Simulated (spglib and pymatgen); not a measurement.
## Dy₃Ga₅ in Pnma

Space group Pnma (No. 62); a = 11.3659 Å, b = 9.6106 Å, c = 6.1023 Å, α = 90.00°, β = 90.00°, γ = 90.00°

| atom | site | symmetry | x | y | z |
|---|---|---|---|---|---|
| Dy | 4c | .m. | 0.0777 | 0.2500 | 0.8490 |
| Dy | 8d | 1 | 0.1485 | 0.5114 | 0.3894 |
| Ga | 8d | 1 | 0.4105 | 0.0539 | 0.3717 |
| Ga | 4c | .m. | 0.2519 | 0.2500 | 0.1801 |
| Ga | 4c | .m. | 0.0056 | 0.2500 | 0.3699 |
| Ga | 4c | .m. | 0.1964 | 0.7500 | 0.0949 |

All Ga atoms are moved by 0.15 Å along [100], the rest is kept.

Problem. Which space group has the crystal after this change?

Solution. Orthorhombic, point group mm2 (order 4, from 8), Pearson symbol oP32. (No energy is implied.) Sites in one of the equivalent settings:

Space group Pmc2₁ (No. 26); a = 9.6106 Å, b = 6.1023 Å, c = 11.3659 Å, α = 90.00°, β = 90.00°, γ = 90.00°

```csv
atom,site,symmetry,x,y,z
Dy,2b,m..,0.5000,0.0990,0.5777
Dy,2a,m..,0.0000,0.4010,0.4223
Dy,4c,1,0.2614,0.1394,0.8515
Dy,4c,1,0.2386,0.3606,0.1485
Ga,4c,1,0.1961,0.1217,0.6027
Ga,4c,1,0.3039,0.3783,0.4237
Ga,2b,m..,0.5000,0.5699,0.2651
Ga,2a,m..,0.0000,0.0699,0.2613
Ga,2b,m..,0.5000,0.3801,0.0188
Ga,2a,m..,0.0000,0.1199,0.0076
Ga,2b,m..,0.5000,0.1551,0.3168
Ga,2a,m..,0.0000,0.6551,0.2096
```

Coordinates from mp-1196980 of the Materials Project (computed, not measured). Analysis: spglib and pymatgen, 0.01 Å.
